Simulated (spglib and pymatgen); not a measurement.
Space group Pnma (No. 62); a = 18.580 Å, b = 3.763 Å, c = 6.582 Å, α = β = γ = 90.00°

```tsv
atom	site	symmetry	x	y	z
Y	4c	.m.	0.1439	0.2500	0.8772
Si	4c	.m.	0.0739	0.7500	0.1568
Si	4c	.m.	0.2369	0.2500	0.3781
Si	4c	.m.	0.4142	0.2500	0.0795
Ni	4c	.m.	0.4945	0.2500	0.3660
Ni	4c	.m.	0.0152	0.2500	0.6152
Ni	4c	.m.	0.1149	0.2500	0.3564
Ni	4c	.m.	0.2936	0.2500	0.0692
Ni	4c	.m.	0.1994	0.7500	0.1855
```

Problem. How many optical modes are there at Γ, of which symmetry, and which show in IR and Raman spectra?

Solution. Point group mmm, 36 atoms in the primitive cell, 108 modes. Γ = 18Ag + 9B1g + 18B2g + 9B3g + 9Au + 18B1u + 9B2u + 18B3u. Acoustic: B1u + B2u + B3u. IR active: 17B1u + 8B2u + 17B3u. Raman active: 18Ag + 9B1g + 18B2g + 9B3g. Silent: 9Au. (Labels as in phonopy's character tables, standard setting.)

The structure is the DFT-relaxed one (GGA, GGA+U or r2SCAN) of Materials Project entry mp-21661. Worked out with spglib and pymatgen to 0.01 Å.
